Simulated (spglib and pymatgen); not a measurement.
Fe(BW)2: one structure

The cell below is in an arbitrary setting: basis, origin, orientation and order of atoms are not standard.

```yaml
crystal:
  lattice:
    - [3.15205, 0.00000, 0.00000]
    - [1.57602, 2.28139, 3.54962]
    - [0.00000, 0.00000, 7.09924]
  atoms:
    - { symbol: B, position: [0.56543, 0.69870, 0.09431] }
    - { symbol: B, position: [0.97857, 0.87242, 0.50745] }
    - { symbol: Fe, position: [0.77200, 0.28556, 0.80088] }
    - { symbol: W, position: [0.27200, 0.28556, 0.09768] }
    - { symbol: W, position: [0.27200, 0.28556, 0.50408] }
```

Task: Reduce this cell to its standard setting and name the space group.

Result: Orthorhombic, point group mmm, Pearson symbol oI10; the primitive cell holds 5 atoms. Sites, in one of the equivalent choices of origin:

Space group Immm (No. 71); a = 3.152 Å, b = 4.563 Å, c = 7.099 Å, α = β = γ = 90.00°

| atom | site | symmetry | x | y | z |
|---|---|---|---|---|---|
| Fe | 2a | mmm | 0.0000 | 0.0000 | 0.0000 |
| B | 4h | m2m | 0.0000 | 0.2066 | 0.5000 |
| W | 4j | mm2 | 0.0000 | 0.5000 | 0.2032 |

The structure is the DFT-relaxed one (GGA, GGA+U or r2SCAN) of Materials Project entry mp-1068296. Analysis: spglib and pymatgen, 0.01 Å.
